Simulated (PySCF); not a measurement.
Gas-phase reaction: 2 CH₂CF₂ = 2 CF + CH₃CHF₂

Computed with PySCF (xtb for GFN2) and rigid-rotor harmonic-oscillator thermochemistry at 1 bar. † marks an energy on the PBE0/def2-TZVP geometry and frequencies; other levels use their own. CCSD(T) freezes the core. Open shells (unrestricted): CF (multiplicity 2, electronic degeneracy 4); the rest are closed-shell singlets. GFN2 has no spin-polarisation term. Spin-orbit splitting is ignored; it lowers the true energy and changes the entropy of CF. CCSD(T) isn't extrapolated to the basis-set limit; its ΔH°(298 K) is 668.1 kJ in def2-SVP and 666.5 kJ in def2-TZVPP. The harmonic model lacks anharmonicity and excited electronic states, which grow with temperature; levels with a mode under 35 cm⁻¹ are left out. Internal rotation in CH₃CHF₂ is treated as a harmonic vibration of one conformer, which makes the entropy rough.

| level | ΔE electronic, kJ | ΔH°(298 K), kJ | ΔS°(298 K), J/K | ΔG°(1800 K), kJ |
|---|---|---|---|---|
| BLYP/def2-TZVP† | 685 | 673 | 178 | 355 |
| CCSD(T)/def2-SVP† | 680 | 668 | 178 | 350 |
| GFN2-xTB | 966 | 956 | 176 | 646 |
| PBE/def2-SVP | 759 | 748 | 176 | 435 |
| PBE/def2-TZVP† | 733 | 721 | 178 | 403 |
ΔH° is lowest at CCSD(T)/def2-SVP† and highest at GFN2-xTB. No reference value is set beside these.
